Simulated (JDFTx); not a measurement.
surface: Mg2Rh(101), Rh outermost, slab composition Mg4Rh3
bulk: Mg2Rh, I4/mmm, lattice of mp-12693 (not re-optimised)
slab: 7 atoms in 7 planes, 1x1, 6.1 Å between the outermost planes
in-plane cell: 3.172 × 5.530 Å, 16.80 Å²
cell height: 22.1 Å
sampling: 8×8×1 k mesh, Fermi smearing 0.01 Ha, no spin polarisation

Whether this polymorph is the ambient one wasn't checked.

All numbers are PBE, GBRV ultrasoft potentials, plane waves to 20/100 Ha results from JDFTx (a modified build), not measurements. Vacuum. The outer atoms relax from bulk positions, keeping the cell's symmetry; the lattice is not PBE's own optimum in this code, and that strain can shift the moves by a few hundredths of an ångström. Input:

```
lattice \
  5.9940222947 -2.9970111474 0.0000000000 \
  0.0000000000 10.0104012623 0.0000000000 \
  0.0000000000 0.0000000000 41.7629473542
coords-type Lattice
ion Mg 0.0477507990 0.0955015980 -0.0880287550 0
ion Mg 0.7877139120 0.5754278230 -0.0489127760 0
ion Mg 0.1373849980 0.2747699970 0.0489127760 0
ion Mg 0.8773481110 0.7546962220 0.0880287550 0
ion Rh 0.3729152560 0.7458305110 -0.1369415310 1
ion Rh 0.4625494550 0.9250989100 0.0000000000 0
ion Rh 0.5521836540 0.1043673090 0.1369415310 1
ion-species pseudo/mg_pbe_v1.4.upf
ion-species pseudo/rh_pbe_v1.4.upf
elec-cutoff 20 100
elec-ex-corr gga-PBE
coulomb-interaction Slab 001
coulomb-truncation-embed 0 0 0
kpoint-folding 8 8 1
elec-smearing Fermi 0.01
lcao-params 10
elec-n-bands 56
electronic-scf nIterations 100 energyDiffThreshold 1e-07
ionic-minimize nIterations 10 energyDiffThreshold 1e-5 knormThreshold 4e-4
dump-name vac.$VAR
dump End State Ecomponents EigStats BandEigs Forces ElecDensity IonicPositions Fillings Kpoints Dtot
```

Q: How far do the free atoms of the upper face move along the normal, and how much energy is released?

A: Rh (atom 7) -0.17 Å (positive: outward). The free energy falls by 0.155 eV per cell, 74 mJ/m².
